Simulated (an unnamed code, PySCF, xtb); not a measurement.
Reaction (SMILES): COB(C)C [methoxy(dimethyl)borane] + 4 [H][H] (H2) → B (BH3) + 3 C (CH4) + O (H2O)
Geometries: B3LYP-D3(BJ)/def2-TZVP minima from the unnamed code, one conformer each, not searched for the lowest. Frequencies are from the unnamed code or PySCF.

Quantity: energy of full hydrogenation (enthalpy at 298 K, with B3LYP-D3(BJ) rigid-rotor harmonic-oscillator terms), in eV. Cores are frozen in the correlated levels unless marked. Spin-orbit coupling is left out. Non-relativistic. Basis-set limits of correlation are two-point, X^-3; Hartree-Fock from the larger set. The bracket is a focal-point correction in the basis named.

```csv
level,program,energy of full hydrogenation (eV)
GFN2-xTB,xtb,-1.33
HF/aug-cc-pVTZ,unnamed code,-0.52
PBE-D4/def2-TZVPD,unnamed code + dftd4,0.42
BLYP-D3(BJ)/def2-TZVPD,unnamed code + dftd3,0.34
PBE0-D4/def2-TZVPD,unnamed code + dftd4,0.25
HSE06-D3(BJ)/def2-TZVPD,unnamed code + dftd3,0.22
LC-wPBE-D4/def2-TZVPD,unnamed code + dftd4,0.27
wB97X-V/def2-TZVPD,unnamed code,0.22
"RI-MP2/CBS(aug-cc-pVTZ,aug-cc-pVQZ)+[CCSD(T)-MP2]/aug-cc-pVTZ",unnamed code,0.18
"CCSD(T)/CBS(cc-pVTZ,cc-pVQZ)",unnamed code,0.20
```
